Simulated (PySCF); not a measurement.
Gas-phase reaction: SiHF + 2 F = SiHF₃

Method: PySCF energies (xtb for GFN2) plus ideal-gas RRHO corrections (1 bar). † marks an energy on the PBE0/def2-TZVP geometry and frequencies; other levels use their own. CCSD(T) freezes the core. 6-31G* has spherical d functions here. Open shells (unrestricted): F (multiplicity 2, electronic degeneracy 6); the rest are closed-shell singlets. GFN2 has no spin-polarisation term. Spin-orbit splitting is ignored; it lowers the true energy and changes the entropy of F. SiHF: computed as isolated molecules; such fragments, hydroxides, amides, oligomers or adducts are transient or little studied in the gas. CCSD(T) isn't extrapolated to the basis-set limit; its ΔH°(298 K) is -1086.4 kJ in def2-SVP and -1172.2 kJ in def2-TZVPP. The harmonic model lacks anharmonicity and excited electronic states, which grow with temperature; levels with a mode under 35 cm⁻¹ are left out.

| level | ΔE electronic, kJ | ΔH°(298 K), kJ | ΔS°(298 K), J/K | ΔG°(1400 K), kJ |
|---|---|---|---|---|
| CCSD(T)/def2-SVP† | -1103 | -1086 | -282 | -686 |
| CCSD(T)/def2-TZVPP† | -1188 | -1172 | -282 | -772 |
| GFN2-xTB | -1101 | -1087 | -273 | -702 |
| HF/6-31G* | -934 | -916 | -284 | -512 |
| M06-2X/def2-TZVP† | -1218 | -1201 | -282 | -801 |
| PBE/def2-SVP | -1186 | -1171 | -280 | -774 |
| PBE0/def2-QZVP† | -1190 | -1174 | -282 | -773 |
| r2SCAN/def2-TZVP† | -1222 | -1206 | -282 | -806 |
| ωB97M-V/def2-TZVP† | -1196 | -1180 | -282 | -780 |
ΔH° is lowest at r2SCAN/def2-TZVP† and highest at HF/6-31G*. No reference value is set beside these.
